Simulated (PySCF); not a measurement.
Gas-phase reaction: WF6 + NH2 ⇌ WF4NH + HF + F

Method: PySCF energies (xtb for GFN2) plus ideal-gas RRHO corrections (1 bar). † marks an energy on the PBE0/def2-TZVP geometry and frequencies; other levels use their own. CCSD(T) freezes the core. Open shells (unrestricted): NH2 (multiplicity 2), F (multiplicity 2, electronic degeneracy 6); the rest are closed-shell singlets. GFN2 has no spin-polarisation term. Spin-orbit splitting is ignored; it lowers the true energy and changes the entropy of F. B3LYP is the form with VWN-RPA correlation. W: scalar-relativistic def2 core potential, no spin-orbit coupling. WF4NH: computed as isolated molecules; such fragments, hydroxides, amides, oligomers or adducts are transient or little studied in the gas. CCSD(T) isn't extrapolated to the basis-set limit. The harmonic model lacks anharmonicity and excited electronic states, which grow with temperature; levels with a mode under 35 cm⁻¹ are left out. Soft modes under 120 cm⁻¹ make the harmonic entropy rough for WF4NH. Warning, large T1 diagnostic: WF6 (CCSD(T)/def2-SVP†).

ΔH° and ΔS° at 298 K: B3LYP/def2-TZVP† 250 kJ, 134 J/K; CCSD(T)/def2-SVP† 207 kJ, 134 J/K; GFN2-xTB 481 kJ, 125 J/K; HF/def2-TZVP† 175 kJ, 134 J/K.

**Question.** With the heat capacities included, give log10 K (1 bar) at 500, 600, 1000, 1200, 2000 K from B3LYP/def2-TZVP†, CCSD(T)/def2-SVP†, GFN2-xTB, HF/def2-TZVP†.

**Answer.** 
| T (K) | B3LYP/def2-TZVP† | CCSD(T)/def2-SVP† | GFN2-xTB | HF/def2-TZVP† |
|---|---|---|---|---|
| 500 | -19.1 | -14.6 | -43.7 | -11.3 |
| 600 | -14.7 | -10.9 | -35.3 | -8.2 |
| 1000 | -5.9 | -3.7 | -18.6 | -2.0 |
| 1200 | -3.7 | -1.8 | -14.4 | -0.5 |
| 2000 | 0.7 | 1.8 | -6.0 | 2.6 |
